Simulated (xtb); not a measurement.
xtb input (GFN2-xTB):

```bash
xtb mol.xyz --gfn 2 --sp --chrg 1 --uhf 0
```
mol.xyz:
```
3

Zr     0.91785357    -0.40316411     0.19130553
O      1.71409814    -0.17491251    -1.33221914
Br    -1.44076938     0.50073899     0.08587234
```

Output:

```
           -------------------------------------------------
          |                Calculation Setup                |
           -------------------------------------------------

           -------------------------------------------------
          |                 G F N 2 - x T B                 |
           -------------------------------------------------

        Reference                      10.1021/acs.jctc.8b01176
      * Hamiltonian:
        H0-scaling (s, p, d)           1.850000    2.230000    2.230000
        zeta-weighting                 0.500000
      * Dispersion:
        s8                             2.700000
        a1                             0.520000
        a2                             5.000000
        s9                             5.000000
      * Repulsion:
        kExp                           1.500000    1.000000
        rExp                           1.000000
      * Coulomb:
        alpha                          2.000000
        third order                    shell-resolved
        anisotropic                    true
        a3                             3.000000
        a5                             4.000000
        cn-shift                       1.200000
        cn-exp                         4.000000
        max-rad                        5.000000

          ...................................................
          :                      SETUP                      :
          :.................................................:
          :  # basis functions                  24          :
          :  # atomic orbitals                  22          :
          :  # shells                            8          :
          :  # electrons                        16          :
          :  max. iterations                   250          :
          :  Hamiltonian                  GFN2-xTB          :
          :  restarted?                      false          :
          :  GBSA solvation                  false          :
          :  PC potential                    false          :
          :  electronic temp.          300.0000000     K    :
          :  accuracy                    1.0000000          :
          :  -> integral cutoff          0.2500000E+02      :
          :  -> integral neglect         0.1000000E-07      :
          :  -> SCF convergence          0.1000000E-05 Eh   :
          :  -> wf. convergence          0.1000000E-03 e    :
          :  Broyden damping             0.4000000          :
          :  net charge                          1          :
          :  unpaired electrons                  0          :
          ...................................................

 iter      E             dE          RMSdq      gap      omega  full diag
   1     -9.0685065 -0.906851E+01  0.365E+01    1.23       0.0  T
   2     -9.2062473 -0.137741E+00  0.198E+01    3.23       1.0  T
   3     -9.1212426  0.850047E-01  0.178E+01    1.31       1.0  T
   4     -9.2660108 -0.144768E+00  0.881E+00    2.63       1.0  T
   5     -9.2982133 -0.322025E-01  0.314E+00    2.63       1.0  T
   6     -9.3022434 -0.403005E-02  0.176E+00    2.45       1.0  T
   7     -9.3030190 -0.775685E-03  0.838E-01    2.63       1.0  T
   8     -9.3033905 -0.371449E-03  0.285E-01    2.55       1.0  T
   9     -9.3034664 -0.758683E-04  0.106E-01    2.57       1.0  T
  10     -9.3034536  0.127694E-04  0.149E-01    2.56       1.0  T
  11     -9.3034721 -0.184772E-04  0.137E-02    2.57       4.2  T
  12     -9.3034721 -0.134315E-07  0.771E-03    2.57       7.5  T
  13     -9.3034721 -0.945592E-08  0.407E-03    2.57      14.2  T
  14     -9.3034721 -0.747304E-08  0.748E-04    2.57      77.2  T
  15     -9.3034721  0.103770E-08  0.141E-03    2.57      40.9  T
  16     -9.3034721 -0.106989E-08  0.548E-05    2.57    1053.5  T

   *** convergence criteria satisfied after 16 iterations ***

         #    Occupation            Energy/Eh            Energy/eV
      -------------------------------------------------------------
         1        2.0000           -1.1095008             -30.1911
         2        2.0000           -0.9157043             -24.9176
         3        2.0000           -0.7323360             -19.9279
         4        2.0000           -0.6829493             -18.5840
         5        2.0000           -0.6742407             -18.3470
         6        2.0000           -0.6528279             -17.7644
         7        2.0000           -0.6491433             -17.6641
         8        2.0000           -0.6485420             -17.6477 (HOMO)
         9                         -0.5539789             -15.0745 (LUMO)
        10                         -0.5360782             -14.5874
        11                         -0.5272734             -14.3478
        12                         -0.5082065             -13.8290
        13                         -0.4889905             -13.3061
       ...                                ...                  ...
        22                          0.7472720              20.3343
      -------------------------------------------------------------
                  HL-Gap            0.0945631 Eh            2.5732 eV
             Fermi-level           -0.6012605 Eh          -16.3611 eV

 SCC (total)                   0 d,  0 h,  0 min,  0.004 sec
 SCC setup                      ...        0 min,  0.000 sec (  2.201%)
 Dispersion                     ...        0 min,  0.000 sec (  0.730%)
 classical contributions        ...        0 min,  0.000 sec (  0.986%)
 integral evaluation            ...        0 min,  0.001 sec ( 14.790%)
 iterations                     ...        0 min,  0.002 sec ( 60.071%)
 molecular gradient             ...        0 min,  0.001 sec ( 19.242%)
 printout                       ...        0 min,  0.000 sec (  1.690%)

         :::::::::::::::::::::::::::::::::::::::::::::::::::::
         ::                     SUMMARY                     ::
         :::::::::::::::::::::::::::::::::::::::::::::::::::::
         :: total energy              -9.262509675484 Eh    ::
         :: gradient norm              0.029723522883 Eh/a0 ::
         :: HOMO-LUMO gap              2.573193460498 eV    ::
         ::.................................................::
         :: SCC energy                -9.303472091285 Eh    ::
         :: -> isotropic ES            0.155305808204 Eh    ::
         :: -> anisotropic ES          0.004930569586 Eh    ::
         :: -> anisotropic XC         -0.034165149442 Eh    ::
         :: -> dispersion             -0.001738176385 Eh    ::
         :: repulsion energy           0.040962415801 Eh    ::
         :: add. restraining           0.000000000000 Eh    ::
         :: total charge               1.000000000000 e     ::
         :::::::::::::::::::::::::::::::::::::::::::::::::::::

           -------------------------------------------------
          |                Property Printout                |
           -------------------------------------------------

    * Orbital Energies and Occupations

         #    Occupation            Energy/Eh            Energy/eV
      -------------------------------------------------------------
         1        2.0000           -1.1095008             -30.1911
         2        2.0000           -0.9157043             -24.9176
         3        2.0000           -0.7323360             -19.9279
         4        2.0000           -0.6829493             -18.5840
         5        2.0000           -0.6742407             -18.3470
         6        2.0000           -0.6528279             -17.7644
         7        2.0000           -0.6491433             -17.6641
         8        2.0000           -0.6485420             -17.6477 (HOMO)
         9                         -0.5539789             -15.0745 (LUMO)
Note: The following floating-point exceptions are signalling: IEEE_DENORMAL
normal termination of xtb
        10                         -0.5360782             -14.5874
        11                         -0.5272734             -14.3478
        12                         -0.5082065             -13.8290
        13                         -0.4889905             -13.3061
        14                         -0.3817882             -10.3890
        15                         -0.2624095              -7.1405
        16                         -0.1873715              -5.0986
        17                         -0.1870394              -5.0896
        18                         -0.1750661              -4.7638
        19                         -0.1701328              -4.6295
       ...                                ...                  ...
        22                          0.7472720              20.3343
      -------------------------------------------------------------
                  HL-Gap            0.0945631 Eh            2.5732 eV
             Fermi-level           -0.6012605 Eh          -16.3611 eV

     #   Z          covCN         q      C6AA      α(0)
     1  40 Zr       1.460     1.198   427.652    47.362
     2   8 O        0.702    -0.399    21.727     6.245
     3  35 Br       0.757     0.201   179.008    21.570

 Mol. C6AA /au·bohr⁶  :       1452.947135
 Mol. C8AA /au·bohr⁸  :     151233.605115
 Mol. α(0) /au        :         75.177954

Wiberg/Mayer (AO) data.
largest (>0.10) Wiberg bond orders for each atom

 ---------------------------------------------------------------------------
     #   Z sym  total        # sym  WBO       # sym  WBO       # sym  WBO
 ---------------------------------------------------------------------------
     1  40 Zr   3.978 --     2 O    2.311     3 Br   1.667
     2   8 O    2.482 --     1 Zr   2.311     3 Br   0.171
     3  35 Br   1.838 --     1 Zr   1.667     2 O    0.171
 ---------------------------------------------------------------------------

Topologies differ in total number of bonds
Writing topology from bond orders to xtbtopo.mol

molecular dipole:
                 x           y           z       tot (Debye)
 q only:        0.240      -0.591       1.470
   full:        1.738      -1.595       2.794       9.295
molecular quadrupole (traceless):
                xx          xy          yy          xz          yz          zz
 q only:        1.674      -2.510       1.562       5.875      -0.947      -3.236
  q+dip:       -0.574      -3.563       2.470      11.023      -3.410      -1.897
   full:       -3.936      -1.261       6.228      13.237      -2.394      -2.292

           -------------------------------------------------
          | TOTAL ENERGY               -9.262509675484 Eh   |
          | GRADIENT NORM               0.029723522883 Eh/α |
          | HOMO-LUMO GAP               2.573193460498 eV   |
           -------------------------------------------------

------------------------------------------------------------------------
------------------------------------------------------------------------
 total:
 SCF:
```

This state (charge 1, singlet) is run at the relaxed geometry of the species with charge 0 and multiplicity 2.
